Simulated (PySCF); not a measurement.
AlF, SMILES [F][Al] (connectivity only; charge and spin as stated), neutral, multiplicity 1.

Geometry: PBE0-D3(BJ)/def2-TZVPD.

Method: PySCF with C-PCM-PBE0/def2-TZVPD.

The values are the electrostatic part of the solvation free energy, E(continuum) − E(gas) at the gas-phase geometry, in a cavity of scaled van der Waals radii (PySCF's table); cavitation and dispersion terms are not included. A continuum can't describe solvent molecules that bind to the metal. In vacuum the orbital gap is 5.81 eV. The dipole moment in vacuum is 1.47 D.

```json
[
 {"solvent": "water", "ε": "78.36", "ΔG(elec) (kcal/mol)": "-4.3", "dipole (D)": "1.73", "gap (eV)": "5.89"},
 {"solvent": "N,N-dimethylformamide", "ε": "37.22", "ΔG(elec) (kcal/mol)": "-4.2", "dipole (D)": "1.73", "gap (eV)": "5.89"},
 {"solvent": "ethanol", "ε": "24.85", "ΔG(elec) (kcal/mol)": "-4.2", "dipole (D)": "1.73", "gap (eV)": "5.89"}
]
```
